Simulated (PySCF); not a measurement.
Gas-phase reaction: 3 CuF + CCl3F = Cu3Cl3 + CF4

Energies from PySCF, thermal terms from the rigid-rotor harmonic-oscillator model, ideal gas at 1 bar. The comparison is the NASA 1993 polynomial table, which mixes measured and estimated data. S°(298 K) at PBE0/def2-TZVP differs from the NASA 1993 table for Cu3Cl3 (-13 J/mol/K); whether the harmonic model or the table's entry is off was not settled. † marks an energy on the PBE0/def2-TZVP geometry and frequencies; other levels use their own. MP2 and CCSD(T) freeze the core. 6-31G* has spherical d functions here. All species are closed-shell singlets. Cu: all electrons, no relativistic terms. MP2 isn't extrapolated to the basis-set limit; its ΔH°(298 K) is -1105.3 kJ in def2-SVP and -939.2 kJ in def2-TZVPP. CCSD(T) isn't extrapolated to the basis-set limit. The harmonic model lacks anharmonicity and excited electronic states, which grow with temperature; levels with a mode under 35 cm⁻¹ are left out. Soft modes under 120 cm⁻¹ make the harmonic entropy rough for Cu3Cl3. The table's entry may be an old estimate for CuF, CCl3F, Cu3Cl3 (not checked at source). Warning, large T1 diagnostic: Cu3Cl3, CuF (CCSD(T)/def2-SVP†).

```
level               ΔH°(298 K), kJ  minus table  ΔG°(1800 K), kJ
------------------  --------------  -----------  ---------------
table                       -869.1            -           -351.7
CCSD(T)/def2-SVP†          -1086.5       -217.4           -545.0
HF/6-31G*                  -1058.8       -189.7           -549.2
HF/def2-TZVP†               -847.0         22.1           -305.5
M06-2X/def2-TZVP†           -929.2        -60.1           -387.7
MP2/def2-SVP†              -1105.3       -236.2           -563.8
MP2/def2-TZVPP†             -939.2        -70.1           -397.7
PBE/def2-SVP               -1068.8       -199.7           -523.5
PBE0/def2-QZVP†             -911.0        -41.9           -369.5
PBE0/def2-TZVP              -941.9        -72.8           -400.4
LDA/def2-TZVP†             -1078.4       -209.3           -536.9
ωB97X-V/def2-TZVP†          -932.4        -63.3           -390.9
```
